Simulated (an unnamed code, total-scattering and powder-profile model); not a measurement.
# What differs between two samples of Zn7Sn?

Space group Fm-3m (no. 225), a = 7.9753 Å.

| site | atom | x | y | z |
| --- | --- | --- | --- | --- |
| 4a | Sn | 0 | 0 | 0 |
| 4b | Zn | 1/2 | 0 | 0 |
| 24d | Zn | 0 | 3/4 | 3/4 |

The structure is made up (other elements in a known structure type) and was relaxed with DFT (PBEsol) in that symmetry; it need not be stable.

Simulated profile: kinematic lines, pseudo-Voigt shape with a Gaussian part from the instrument and a Lorentzian part 0.9λ/(D cos θ) + 4ε tan θ from the sample; no absorption or asymmetry.

Set-up: Cu Kα1+Kα2 X-rays, λ = 1.5406 Å (Kα1); 10° to 135° in steps of 0.01°; instrument width H² = U tan²θ + V tan θ + W with U = 0.00827, V = -0.00697, W = 0.0107 deg²; strongest peak 10000 counts, Poisson noise, background 2 % of it at low angle.

Reference scan (large, strain-free, randomly oriented crystallites), peaks as picked:

```
 2θ (°)  height  FWHM (°)
 19.270     4.7     0.112
 22.300     2.6     0.118
 31.707     1.8     0.146
 37.371     2.1     0.159
 39.098   100.0     0.156
 45.455    46.7     0.112
 45.569    23.9     0.029
 49.798     1.0     0.114
 51.188     0.8     0.131
 56.463     0.6     0.088
 60.245     0.6     0.119
 66.235    26.4     0.097
 66.416    12.7     0.084
 69.706     0.6     0.120
 70.828     0.5     0.071
 79.681    27.8     0.104
 79.923    13.7     0.099
 84.007     8.1     0.103
 84.260     4.0     0.100
101.181     3.6     0.122
101.531     2.0     0.109
114.694    11.3     0.143
115.148     5.9     0.138
119.500    10.3     0.160
```

Second sample, same set-up:

| 2θ (°) | height | FWHM (°) |
| --- | --- | --- |
| 19.230 | 4.3 | 0.123 |
| 22.243 | 2.4 | 0.134 |
| 31.661 | 1.6 | 0.147 |
| 37.311 | 2.1 | 0.155 |
| 39.047 | 100.0 | 0.158 |
| 45.404 | 46.9 | 0.111 |
| 45.517 | 23.9 | 0.034 |
| 49.729 | 0.8 | 0.110 |
| 51.148 | 0.8 | 0.111 |
| 56.422 | 0.7 | 0.105 |
| 60.190 | 0.6 | 0.105 |
| 66.187 | 26.3 | 0.099 |
| 66.372 | 13.2 | 0.080 |
| 69.654 | 0.7 | 0.134 |
| 79.636 | 27.6 | 0.106 |
| 79.871 | 13.7 | 0.096 |
| 83.948 | 7.6 | 0.108 |
| 84.211 | 3.7 | 0.105 |
| 87.179 | 0.5 | 0.076 |
| 101.140 | 3.6 | 0.128 |
| 101.479 | 1.9 | 0.131 |
| 114.659 | 11.1 | 0.145 |
| 115.103 | 5.7 | 0.140 |
| 119.469 | 10.9 | 0.146 |

Picked widths are read at half the prominence, so those of peaks with close neighbours or at the end of the range are artefacts.

With this source every line has a Kα2 partner of half the height 0.285° tan θ higher; where the pair is resolved both are picked and the widths read narrow. Widths of the Kα1 components of isolated lines, as a doublet fit would give them without noise (reference, second sample): 111 0.099° and 0.099°, 222 0.096° and 0.096°, 400 0.096° and 0.096°, 440 0.098° and 0.098°, 622 0.103° and 0.103°, 444 0.105° and 0.105°, 800 0.120° and 0.120°, 662 0.141° and 0.141°, 840 0.152° and 0.152°.

Q: Name the cause of the difference and estimate its size.

Widths and heights agree; positions don't:

| hkl | 2θ ref (°) | shift (°) | shift / cos θ |
| --- | --- | --- | --- |
| 111 | 19.270 | -0.040 | -0.040 |
| 222 | 39.098 | -0.051 | -0.054 |
| 400 | 45.455 | -0.051 | -0.055 |
| 440 | 66.235 | -0.049 | -0.058 |
| 622 | 79.681 | -0.045 | -0.059 |
| 444 | 84.007 | -0.059 | -0.079 |
| 800 | 101.181 | -0.041 | -0.065 |
| 662 | 114.694 | -0.035 | -0.065 |
| 840 | 119.500 | -0.031 | -0.062 |

A zero error is the same at all angles, a displaced sample goes as −2s cos θ/R and a changed cell grows as tan θ.

The simulation used zero shift -0.05°.

Run time: 5.4 s on 4 threads of Intel Xeon Platinum 8581C at 2.10GHz (Emerald Rapids), shared host (unnamed code, cell relaxation, PBEsol, Zn7Sn, 8 atoms, k-mesh 6×6×6, cutoff 420 eV).

[Logs are printed without paths, hosts, clocks, repeated set-up lines and the standing remarks that a program may print on its own settings, such as how far it seeks lower states.]

[A formula made up here can match a known compound.]
